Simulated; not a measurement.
trifluoroiodomethane (CF₃I), singlet, at a GFN2-xTB geometry (all electrons, no relativity); B3LYP/STO-3G.

Here is a job for the program.
Input for the program:
```yaml
crystal:
  periodic: [false, false, false]
  atoms:
    - {symbol: F, position_ang: [-1.66535810, 1.18875203, -0.23640787]}
    - {symbol: C, position_ang: [-1.18219702, -0.02355094, -0.03090795]}
    - {symbol: F, position_ang: [-1.66741670, -0.47662579, 1.11129972]}
    - {symbol: F, position_ang: [-1.60546198, -0.81050249, -1.00399960]}
    - {symbol: I, position_ang: [0.97240214, 0.01937154, 0.02542297]}
basis:
  gaussian:
    orbitals: STO-3G
hamiltonian:
  xc: b3lyp
```

What the program printed (banner, timings and long lists left out):

```
Functional definition: B3LYP
587 factors; integrals over basis functions are off by at most 2.7e-5 eV
mean field evaluation 1: about -195526.6767 eV, gradient 3.5e1 eV
mean field evaluation 2: about -195525.2481 eV, gradient 4.3e1 eV
mean field evaluation 4: about -195530.6179 eV, gradient 2.4e-1 eV
mean field evaluation 8: about -195530.6257 eV, gradient 4.7e-4 eV
mean field -195530.62568732 eV, -7185.6179585909 hartree, gradient 3.3e-6 eV, S^2 0.000000; 0 other end points of the search recorded, 0 dependent functions left out
reference -195530.62580491 eV, -7185.6179629122 hartree; 43, 43 occupied and 4, 4 virtual orbitals, 587 factors
Total energy: -195530.62580491 eV, -7185.6179629122 hartree
```
